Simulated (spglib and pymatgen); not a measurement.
Simulated powder pattern, Co Kα, λ = 1.79026 Å (kinematic, ideal powder, no thermal factors, no anomalous dispersion; the 14 strongest lines at most, above 1 %, up to 2θ = 90°):

```json
[
 {"2θ (°)": "22.88", "I/Imax (%)": "29"},
 {"2θ (°)": "25.26", "I/Imax (%)": "19"},
 {"2θ (°)": "31.42", "I/Imax (%)": "100"},
 {"2θ (°)": "40.18", "I/Imax (%)": "16"},
 {"2θ (°)": "45.89", "I/Imax (%)": "23"},
 {"2θ (°)": "46.73", "I/Imax (%)": "8.4"},
 {"2θ (°)": "49.50", "I/Imax (%)": "12"},
 {"2θ (°)": "51.87", "I/Imax (%)": "23"},
 {"2θ (°)": "60.52", "I/Imax (%)": "36"},
 {"2θ (°)": "63.29", "I/Imax (%)": "5.0"},
 {"2θ (°)": "67.58", "I/Imax (%)": "21"},
 {"2θ (°)": "71.97", "I/Imax (%)": "8.4"},
 {"2θ (°)": "73.01", "I/Imax (%)": "14"},
 {"2θ (°)": "85.78", "I/Imax (%)": "6.2"}
]
```

Question: Which structure gives this pattern?
A) LiCrCdF6, P-31c (No. 163), a = b = 5.2122 Å, c = 9.7106 Å, α = β = 90.00°, γ = 120.00°
B) SrLiCrF6, P-31c (No. 163), a = b = 5.2872 Å, c = 10.5152 Å, α = β = 90.00°, γ = 120.00°
C) LiCdCoF6, P-31c (No. 163), a = b = 5.1003 Å, c = 9.6371 Å, α = β = 90.00°, γ = 120.00°

Answer: A, LiCrCdF6, P-31c (No. 163), a = b = 5.2122 Å, c = 9.7106 Å, α = β = 90.00°, γ = 120.00°

Other candidates: SrLiCrF6, DFT-relaxed, Materials Project mp-1208634; LiCdCoF6, DFT-relaxed, Materials Project mp-558057.

The structure is the DFT-relaxed one (GGA, GGA+U or r2SCAN) of Materials Project entry mp-1211098. By spglib and pymatgen, symprec 0.01 Å.
